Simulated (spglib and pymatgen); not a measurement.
# V5Se4 in I4/m

Space group I4/m (No. 87); a = 9.275 Å, b = 9.275 Å, c = 3.336 Å, α = 90.00°, β = 90.00°, γ = 90.00°

```json
[
 {"atom": "V", "site": "2a", "symmetry": "4/m..", "x": "0.0000", "y": "0.0000", "z": "0.0000"},
 {"atom": "V", "site": "8h", "symmetry": "m..", "x": "0.3826", "y": "0.3081", "z": "0.0000"},
 {"atom": "Se", "site": "8h", "symmetry": "m..", "x": "0.2772", "y": "0.0642", "z": "0.0000"}
]
```

Q: Expand the sites to the full conventional cell.

A: 18 atoms, in fractional coordinates:

```json
[
 {"atom": "V", "x": "0.0000", "y": "0.0000", "z": "0.0000"},
 {"atom": "V", "x": "0.5000", "y": "0.5000", "z": "0.5000"},
 {"atom": "V", "x": "0.1174", "y": "0.1919", "z": "0.5000"},
 {"atom": "V", "x": "0.1919", "y": "0.8826", "z": "0.5000"},
 {"atom": "V", "x": "0.3081", "y": "0.6174", "z": "0.0000"},
 {"atom": "V", "x": "0.3826", "y": "0.3081", "z": "0.0000"},
 {"atom": "V", "x": "0.6174", "y": "0.6919", "z": "0.0000"},
 {"atom": "V", "x": "0.6919", "y": "0.3826", "z": "0.0000"},
 {"atom": "V", "x": "0.8081", "y": "0.1174", "z": "0.5000"},
 {"atom": "V", "x": "0.8826", "y": "0.8081", "z": "0.5000"},
 {"atom": "Se", "x": "0.0642", "y": "0.7228", "z": "0.0000"},
 {"atom": "Se", "x": "0.2228", "y": "0.4358", "z": "0.5000"},
 {"atom": "Se", "x": "0.2772", "y": "0.0642", "z": "0.0000"},
 {"atom": "Se", "x": "0.4358", "y": "0.7772", "z": "0.5000"},
 {"atom": "Se", "x": "0.5642", "y": "0.2228", "z": "0.5000"},
 {"atom": "Se", "x": "0.7228", "y": "0.9358", "z": "0.0000"},
 {"atom": "Se", "x": "0.7772", "y": "0.5642", "z": "0.5000"},
 {"atom": "Se", "x": "0.9358", "y": "0.2772", "z": "0.0000"}
]
```

Coordinates from mp-1087497 of the Materials Project (computed, not measured). (spglib and pymatgen; tolerance 0.01 Å.)
